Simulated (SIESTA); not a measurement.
SIESTA 5.4.2, DFT, PBE, numerical atomic orbitals DZP, PseudoDojo PBE standard norm-conserving (rewritten from UPF to PSML): diamond-structure Si, atoms displaced (Si216), 216 atoms. Basis and mesh were picked for this test and aren't claimed converged.

```json
{
  "cell": "16.29, 16.29, 16.29 Å; 90, 90, 90°",
  "distance_to_the_nearest_atom": "2.23 to 2.36 Å",
  "task": "scf",
  "k mesh": "1×1×1",
  "PAO.BasisSize": "DZP",
  "PAO.EnergyShift": "0.01 Ry",
  "MeshCutoff": "300 Ry",
  "ElectronicTemperature": "300 K",
  "MaxSCFIterations": "200",
  "SCF.Mixer.Method": "Pulay",
  "SCF.Mixer.Weight": "0.25",
  "SCF.Mixer.History": "6",
  "SCF.DM.Tolerance": "0.0001",
  "SolutionMethod": "diagon (default)",
  "Diag.Algorithm": "Divide-and-Conquer (default)",
  "SCF.Mix": "Hamiltonian (default)",
  "SCF.H.Tolerance": "0.001 eV (default)",
  "SCF.Mixer.Variant": "stable (default)",
  "k-points": "1",
  "basis_orbitals": "2808",
  "electrons": "864",
  "real_space_mesh": "180×180×180"
}
```

Hardware: Intel Xeon 6 (Granite Rapids), 96 cores on 1 socket, 2 hardware threads a core, 3 L3 cache groups, 3 NUMA nodes.

Wall times, medians of two to five repeats, each run alone on the node (launch to exit). Unless noted, each process is bound to its own block of adjacent cores. The build: conda-forge: Open MPI, OpenBLAS, ScaLAPACK, ELSI, no OpenMP; another build can shift the numbers. Scratch files lie in a memory file system.

Ways to run it:
- 96 ranks
- 48 ranks
- 32 ranks
- 24 ranks
- 64 ranks

Problem. Which of these needs the most memory in all, and which the least?

Solution. Most: 96 ranks, 17 GiB; least: 24 ranks, 7.5 GiB (peak over all processes, with shared segments and scratch files, sampled up to once a second).

| way | memory in all | wall time |
|---|---|---|
| 24 ranks | 7.5 GiB | 32 s |
| 32 ranks | 8.6 GiB | 26 s |
| 48 ranks | 11 GiB | 19 s |
| 64 ranks | 13 GiB | 14 s |
| 96 ranks | 17 GiB | 12 s |
